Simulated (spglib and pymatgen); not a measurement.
V$_{6}$Ga$_{5}$ in P6₃/mmc

Space group P6₃/mmc (No. 194); a = b = 8.4174 Å, c = 5.0891 Å, α = β = 90.00°, γ = 120.00°

| atom | site | symmetry | x | y | z |
|---|---|---|---|---|---|
| V | 6h | mm2 | 0.1564 | 0.3128 | 0.2500 |
| V | 6g | .2/m. | 0.5000 | 0.5000 | 0.5000 |
| Ga | 2a | -3m. | 0.0000 | 0.0000 | 0.0000 |
| Ga | 6h | mm2 | 0.4066 | 0.2033 | 0.2500 |
| Ga | 2c | -6m2 | 0.3333 | 0.6667 | 0.2500 |

In the conventional cell, repeated periodically, the V atom at (0.5000, 0.5000, 0.5000) of the first cell is removed; no atom relaxes.

### Question
What space group results, and how do the sites split?

### Answer
Monoclinic, point group 2/m (order 4, from 24), Pearson symbol mS42. (No energy is implied.) Sites in one of the equivalent settings:

Space group C2/m (No. 12); a = 14.5794 Å, b = 8.4174 Å, c = 5.0891 Å, α = 90.00°, β = 90.00°, γ = 90.00°

| atom | site | symmetry | x | y | z |
|---|---|---|---|---|---|
| V | 8j | 1 | 0.4218 | 0.2654 | 0.2500 |
| V | 4i | m | 0.1564 | 0.0000 | 0.2500 |
| V | 4e | -1 | 0.2500 | 0.2500 | 0.0000 |
| V | 4f | -1 | 0.2500 | 0.2500 | 0.5000 |
| V | 2b | 2/m | 0.0000 | 0.5000 | 0.0000 |
| Ga | 2a | 2/m | 0.0000 | 0.0000 | 0.0000 |
| Ga | 2c | 2/m | 0.5000 | 0.5000 | 0.5000 |
| Ga | 4i | m | 0.2033 | 0.0000 | 0.7500 |
| Ga | 8j | 1 | 0.1017 | 0.3050 | 0.2500 |
| Ga | 4i | m | 0.3333 | 0.0000 | 0.2500 |

The structure is the DFT-relaxed one (GGA, GGA+U or r2SCAN) of Materials Project entry mp-571557. Analysis: spglib and pymatgen, 0.01 Å.
